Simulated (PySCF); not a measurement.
Ethyl acetate, C4H8O2, SMILES O(CC)C(C)=O (CAM-B3LYP/def2-SVP optimised geometry):

```
14

C     -2.245    -0.626    -1.392
C     -1.670    -0.722     0.005
O     -0.248    -0.569     0.004
C      0.235     0.683     0.000
C      1.738     0.683     0.000
O     -0.462     1.662     0.000
H     -2.087     0.379    -1.806
H     -1.778    -1.365    -2.060
H     -3.328    -0.820    -1.368
H     -2.111     0.042     0.662
H     -1.847    -1.714     0.442
H      2.106     1.714     0.007
H      2.110     0.154    -0.890
H      2.111     0.140     0.880
```

Level of theory: CAM-B3LYP/def2-TZVP in PySCF 2.14.0.

What are the frontier orbital energies and the dipole moment?

HOMO-2 -11.05 eV, HOMO-1 -10.10 eV, HOMO -9.41 eV, LUMO 1.57 eV, LUMO+1 2.08 eV; dipole moment 1.89 D.

On the same geometry PBE/def2-TZVP (PySCF) gives HOMO-2 -8.02 eV, HOMO-1 -7.16 eV, HOMO -6.22 eV, LUMO -0.74 eV, LUMO+1 0.55 eV; dipole moment 1.82 D.

Meta-Löwdin charges at CAM-B3LYP/def2-TZVP: C1 -0.34, C2 0.01, O3 -0.36, C4 0.54, C5 -0.38, O6 -0.48, H7 0.12, H8 0.11, H9 0.12, H10 0.12, H11 0.12, H12 0.14, H13 0.14, H14 0.14.
